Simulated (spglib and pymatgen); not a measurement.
**NaZn$_{2}$H$_{3}$(SO$_{4}$)$_{2}$ in P-1**

Space group P-1 (No. 2); a = 6.383 Å, b = 7.933 Å, c = 8.999 Å, α = 99.79°, β = 109.58°, γ = 112.28°

```csv
atom,site,symmetry,x,y,z
Na,2i,1,0.4356,0.8259,0.0899
Zn,2i,1,0.1866,0.1725,0.1943
Zn,1f,-1,0.5000,0.0000,0.5000
Zn,1b,-1,0.0000,0.0000,0.5000
H,2i,1,0.5499,0.5579,0.2697
H,2i,1,0.2970,0.5526,0.2712
H,2i,1,0.3886,0.2801,0.5072
S,2i,1,0.7592,0.2542,0.2970
S,2i,1,0.0655,0.2997,0.8471
O,2i,1,0.4093,0.4921,0.2986
O,2i,1,0.2893,0.1440,0.4313
O,2i,1,0.1816,0.2572,0.7287
O,2i,1,0.2074,0.7449,0.2655
O,2i,1,0.0293,0.1366,0.9259
O,2i,1,0.7284,0.0793,0.3653
O,2i,1,0.4902,0.1746,0.1549
O,2i,1,0.9036,0.2435,0.1930
```

Question: Generate every atomic position in the conventional cell.

Answer: 32 atoms, in fractional coordinates:

```tsv
atom	x	y	z
Na	0.4356	0.8259	0.0899
Na	0.5644	0.1741	0.9101
Zn	0.1866	0.1725	0.1943
Zn	0.8134	0.8275	0.8057
Zn	0.5000	0.0000	0.5000
Zn	0.0000	0.0000	0.5000
H	0.4501	0.4421	0.7303
H	0.5499	0.5579	0.2697
H	0.2970	0.5526	0.2712
H	0.7030	0.4474	0.7288
H	0.3886	0.2801	0.5072
H	0.6114	0.7199	0.4928
S	0.2408	0.7458	0.7030
S	0.7592	0.2542	0.2970
S	0.0655	0.2997	0.8471
S	0.9345	0.7003	0.1529
O	0.4093	0.4921	0.2986
O	0.5907	0.5079	0.7014
O	0.2893	0.1440	0.4313
O	0.7107	0.8560	0.5687
O	0.1816	0.2572	0.7287
O	0.8184	0.7428	0.2713
O	0.2074	0.7449	0.2655
O	0.7926	0.2551	0.7345
O	0.0293	0.1366	0.9259
O	0.9707	0.8634	0.0741
O	0.2716	0.9207	0.6347
O	0.7284	0.0793	0.3653
O	0.4902	0.1746	0.1549
O	0.5098	0.8254	0.8451
O	0.0964	0.7565	0.8070
O	0.9036	0.2435	0.1930
```

Structure: Materials Project mp-24488, relaxed with DFT. By spglib and pymatgen, symprec 0.01 Å.
